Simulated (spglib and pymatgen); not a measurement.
**Eu5Ge3 in I4/mcm**

Space group I4/mcm (No. 140); a = b = 7.905 Å, c = 14.988 Å, α = β = γ = 90.00°

```json
[
 {"atom": "Eu", "site": "16l", "symmetry": "..m", "x": "0.3243", "y": "0.1757", "z": "0.1459"},
 {"atom": "Eu", "site": "4c", "symmetry": "4/m..", "x": "0.0000", "y": "0.0000", "z": "0.0000"},
 {"atom": "Ge", "site": "8h", "symmetry": "m.2m", "x": "0.1146", "y": "0.3854", "z": "0.0000"},
 {"atom": "Ge", "site": "4a", "symmetry": "422", "x": "0.0000", "y": "0.0000", "z": "0.2500"}
]
```

In the conventional cell, repeated periodically, the Eu atom at (0.0000, 0.0000, 0.0000) of the first cell is removed; no atom relaxes.

**Question.** Which space group has the crystal after this change?

**Answer.** Tetragonal, point group 4/m (order 8, from 16), Pearson symbol tP31. Geometry alone; nothing is said of energy. Sites in one of the equivalent settings:

Space group P4/m (No. 83); a = b = 7.905 Å, c = 14.988 Å, α = β = γ = 90.00°

```tsv
atom	site	symmetry	x	y	z
Eu	8l	1	0.1757	0.3243	0.3541
Eu	8l	1	0.3243	0.1757	0.1459
Eu	1c	4/m..	0.5000	0.5000	0.0000
Ge	4j	m..	0.1146	0.3854	0.0000
Ge	2g	4..	0.0000	0.0000	0.2500
Ge	2h	4..	0.5000	0.5000	0.2500
Eu	1b	4/m..	0.0000	0.0000	0.5000
Eu	1d	4/m..	0.5000	0.5000	0.5000
Ge	4k	m..	0.3854	0.1146	0.5000
```

Coordinates from mp-1188934 of the Materials Project (computed, not measured). Analysis: spglib and pymatgen, 0.01 Å.
